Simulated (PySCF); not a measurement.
Mg(Me)(SH), CH₄MgS, SMILES [CH3][Mg][SH], singlet at its CAM-B3LYP/def2-SVP optimised geometry (Å):

```
7

Mg     0.1005    -0.0245     0.0000
C     -1.9748    -0.0177     0.0542
H     -2.3745    -0.8864     0.6027
H     -2.4102    -0.0476    -0.9584
H     -2.3690     0.8864     0.5468
S      2.4102    -0.0245     0.0000
H      2.5008    -0.3786    -1.3008
```

Method: CAM-B3LYP/def2-TZVP in PySCF. Cells within 0.4 Å of a nucleus heavier than hydrogen are left out (blank, or x).

Map of the LUMO amplitude (bohr^(-3/2)) on the plane z = 0.0 Å; orbital energy -0.26 eV, overall sign arbitrary:

```
|777777777777777777777777777|
|777777777777777777777777777|
|777777777777777777777777777|
|777777777777777777777777777|
|777777777788888777777777777|
|777777777888888888777777777|
|777777778888888888877777777|
|777777778888888888877777777|
|777777777788999988877777777|
|777777777778999988777777777|
|777787766678999987666778877|
|777887754457899876445788887|
|7778887x01467x676422x788887|
|7788888xx0355xx6641xxx98887|
|7778887x01466x576422x788887|
|777887653457899875434678887|
|777787765678999987656778877|
|777777777778999988777777777|
|777777777788999988777777777|
|777777778888899888877777777|
|777777778888888888877777777|
|777777778888888888777777777|
|777777777788888877777777777|
|777777777777777777777777777|
|777777777777777777777777777|
|777777777777777777777777777|
|777777777777777777777777777|
```
Scale: ten equal steps from -0.123 (start of '0') to 0.052 (end of '9'), in the order '0123456789'; x runs from -4.50 to 4.50, y from -4.50 (bottom) to 4.50 (top).
